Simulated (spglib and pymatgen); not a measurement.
# Pr$_{2}$Si$_{3}$Pd structure problem

Space group P6₃/mmc (No. 194); a = b = 8.2889 Å, c = 8.6064 Å, α = β = 90.00°, γ = 120.00°

| atom | site | symmetry | x | y | z |
|---|---|---|---|---|---|
| Pr | 6h | mm2 | 0.5021 | 0.0043 | 0.2500 |
| Pr | 2b | -6m2 | 0.0000 | 0.0000 | 0.2500 |
| Si | 12k | .m. | 0.3314 | 0.1657 | 0.0026 |
| Pd | 4f | 3m. | 0.3333 | 0.6667 | 0.0079 |

**Question.** Compute the powder pattern for Cu Kα1 radiation (λ = 1.54056 Å).

**Answer.** Simulated powder pattern, Cu Kα1, λ = 1.54056 Å (kinematic, ideal powder, no thermal factors, no anomalous dispersion; the 30 strongest lines at most, above 1 %, up to 2θ = 90°):

```
2θ (°)  d (Å)  I/Imax (%)         hkl
------  -----  ----------  ----------
12.32   7.178         5.2  (1 0 -1 0)
20.62   4.303         2.1      (0002)
21.42   4.144         6.5  (1 1 -2 0)
24.09   3.691         2.3  (1 0 -1 2)
24.79   3.589          22  (2 0 -2 0)
29.91   2.985         5.7  (1 1 -2 2)
32.46   2.756         100  (2 0 -2 2)
32.99   2.713         1.2  (2 1 -3 0)
37.56   2.393         1.5  (3 0 -3 0)
39.22   2.295         1.4  (2 1 -3 2)
41.96   2.152          13      (0004)
43.23   2.091         2.0  (3 0 -3 2)
43.64   2.072          34  (2 2 -4 0)
47.58   1.910         1.5  (1 1 -2 4)
48.73   1.867         1.7  (2 2 -4 2)
49.34   1.845         7.3  (2 0 -2 4)
50.84   1.795         3.3  (4 0 -4 0)
55.43   1.656          21  (4 0 -4 2)
62.14   1.493          23  (2 2 -4 4)
63.11   1.472         1.2  (4 1 -5 2)
67.96   1.378         2.8  (4 0 -4 4)
69.19   1.357         2.6  (4 2 -6 0)
70.66   1.332          10  (2 0 -2 6)
73.08   1.294          18  (4 2 -6 2)
80.16   1.196         5.6  (6 0 -6 0)
84.33   1.148         3.2  (4 2 -6 4)
86.86   1.120         6.0  (4 0 -4 6)
```

Structure: Materials Project mp-1209411, relaxed with DFT. By spglib and pymatgen, symprec 0.01 Å.
